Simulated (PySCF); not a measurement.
Gas-phase reaction: HBO2 + 3 H2 → BH3 + 2 H2O

Energies from PySCF, thermal terms from the rigid-rotor harmonic-oscillator model, ideal gas at 1 bar. Table values come from the NASA 1993 polynomials. † marks an energy on the PBE0/def2-TZVP geometry and frequencies; other levels use their own. 6-31G* has spherical d functions here. All species are closed-shell singlets. B3LYP is the form with VWN-RPA correlation. The harmonic model lacks anharmonicity and excited electronic states, which grow with temperature; levels with a mode under 35 cm⁻¹ are left out. The table's entry may be an old estimate for HBO2, BH3 (not checked at source).

| level | ΔH°(298 K), kJ | minus table | ΔG°(1400 K), kJ |
|---|---|---|---|
| table | 183.7 | - | 302.7 |
| B3LYP/6-31G* | 236.4 | 52.7 | 361.3 |
| BLYP/def2-TZVP† | 215.0 | 31.3 | 339.3 |
| HF/6-31G* | 170.5 | -13.2 | 294.4 |
| PBE0/def2-TZVP | 166.8 | -16.9 | 291.1 |
| LDA/def2-TZVP† | 184.6 | 0.9 | 308.8 |
| ωB97M-V/def2-TZVP† | 181.3 | -2.4 | 305.6 |
